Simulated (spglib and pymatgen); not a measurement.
Pr4CdIr: one structure

```yaml
crystal:
  lattice:
    - [0.00000, 7.07499, 7.07499]
    - [7.07499, 0.00000, 7.07499]
    - [7.07499, 7.07499, 0.00000]
  atoms:
    - { symbol: Pr, position: [0.09798, 0.70606, 0.09798] }
    - { symbol: Pr, position: [0.09798, 0.09798, 0.70606] }
    - { symbol: Pr, position: [0.09798, 0.09798, 0.09798] }
    - { symbol: Pr, position: [0.70606, 0.09798, 0.09798] }
    - { symbol: Pr, position: [0.94110, 0.55890, 0.55890] }
    - { symbol: Pr, position: [0.94110, 0.94110, 0.55890] }
    - { symbol: Pr, position: [0.55890, 0.94110, 0.94110] }
    - { symbol: Pr, position: [0.55890, 0.55890, 0.94110] }
    - { symbol: Pr, position: [0.55890, 0.94110, 0.55890] }
    - { symbol: Pr, position: [0.94110, 0.55890, 0.94110] }
    - { symbol: Pr, position: [0.31042, 0.68958, 0.68958] }
    - { symbol: Pr, position: [0.31042, 0.31042, 0.68958] }
    - { symbol: Pr, position: [0.68958, 0.31042, 0.31042] }
    - { symbol: Pr, position: [0.68958, 0.68958, 0.31042] }
    - { symbol: Pr, position: [0.68958, 0.31042, 0.68958] }
    - { symbol: Pr, position: [0.31042, 0.68958, 0.31042] }
    - { symbol: Cd, position: [0.32891, 0.01327, 0.32891] }
    - { symbol: Cd, position: [0.32891, 0.32891, 0.01327] }
    - { symbol: Cd, position: [0.32891, 0.32891, 0.32891] }
    - { symbol: Cd, position: [0.01327, 0.32891, 0.32891] }
    - { symbol: Ir, position: [0.89133, 0.32601, 0.89133] }
    - { symbol: Ir, position: [0.89133, 0.89133, 0.32601] }
    - { symbol: Ir, position: [0.89133, 0.89133, 0.89133] }
    - { symbol: Ir, position: [0.32601, 0.89133, 0.89133] }
```

### Question
Give the reciprocal lattice vectors (with 2π) and the volume of the Brillouin zone.

### Answer
rows in 1/Å:
```
-0.4440   0.4440   0.4440
 0.4440  -0.4440   0.4440
 0.4440   0.4440  -0.4440
```

Zone volume 0.3502 Å⁻³.

### Question
Reduce the Γ-centred 3×3×3 Monkhorst–Pack mesh by symmetry and time reversal: how many points are left?

### Answer
4 of 27.

Structure: Materials Project mp-1209709, relaxed with DFT. By spglib and pymatgen, symprec 0.01 Å.
